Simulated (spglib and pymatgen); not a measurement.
Space group P2/c (No. 13); a = 6.8657 Å, b = 7.4040 Å, c = 12.7667 Å, α = γ = 90.00°, β = 97.75°

| atom | site | symmetry | x | y | z |
|---|---|---|---|---|---|
| Nb | 4g | 1 | 0.0685 | 0.3599 | 0.1483 |
| Te | 4g | 1 | 0.1820 | 0.0826 | 0.3041 |
| Br | 4g | 1 | 0.1461 | 0.6758 | 0.0431 |
| Br | 4g | 1 | 0.3588 | 0.2297 | 0.0670 |
| Br | 4g | 1 | 0.2454 | 0.5527 | 0.3030 |

Task: Generate every atomic position in the conventional cell.

Result: 20 atoms, in fractional coordinates:

```csv
atom,x,y,z
Nb,0.0685,0.3599,0.1483
Nb,0.0685,0.6401,0.6483
Nb,0.9315,0.3599,0.3517
Nb,0.9315,0.6401,0.8517
Te,0.1820,0.0826,0.3041
Te,0.1820,0.9174,0.8041
Te,0.8180,0.0826,0.1959
Te,0.8180,0.9174,0.6959
Br,0.1461,0.3242,0.5431
Br,0.1461,0.6758,0.0431
Br,0.8539,0.3242,0.9569
Br,0.8539,0.6758,0.4569
Br,0.3588,0.2297,0.0670
Br,0.3588,0.7703,0.5670
Br,0.6412,0.2297,0.4330
Br,0.6412,0.7703,0.9330
Br,0.2454,0.4473,0.8030
Br,0.2454,0.5527,0.3030
Br,0.7546,0.4473,0.6970
Br,0.7546,0.5527,0.1970
```

Coordinates from mp-28038 of the Materials Project (computed, not measured). Analysis: spglib and pymatgen, 0.01 Å.
